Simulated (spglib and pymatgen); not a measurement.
# K2CuBiCl6 in Fm-3m

```cif
data_Bi4Cl24Cu4K8
_chemical_formula_sum 'K8 Cu4 Bi4 Cl24'
_space_group_name_H-M_alt 'Fm-3m'
_space_group_IT_number 225
_space_group_name_Hall '-F 4 2 3'
_cell_length_a 10.46621
_cell_length_b 10.46621
_cell_length_c 10.46621
_cell_angle_alpha 90.000
_cell_angle_beta 90.000
_cell_angle_gamma 90.000
loop_
_atom_site_label
_atom_site_type_symbol
_atom_site_symmetry_multiplicity
_atom_site_Wyckoff_symbol
_atom_site_fract_x
_atom_site_fract_y
_atom_site_fract_z
_atom_site_occupancy
K1 K 8 c 0.25000 0.25000 0.25000 1
Cu1 Cu 4 b 0.50000 0.50000 0.50000 1
Bi1 Bi 4 a 0.00000 0.00000 0.00000 1
Cl1 Cl 24 e 0.00000 0.00000 0.26058 1
```

Q: Do the factor-group analysis of the Γ-point phonons.

A: Point group m-3m, 10 atoms in the primitive cell, 30 modes. Γ = A1g + Eg + T1g + 2T2g + 5T1u + T2u. Acoustic: T1u. IR active: 4T1u. Raman active: A1g + Eg + 2T2g. Silent: T1g + T2u. (Labels as in phonopy's character tables, standard setting.)

The structure is the DFT-relaxed one (GGA, GGA+U or r2SCAN) of Materials Project entry mp-1110871. Analysis: spglib and pymatgen, 0.01 Å.
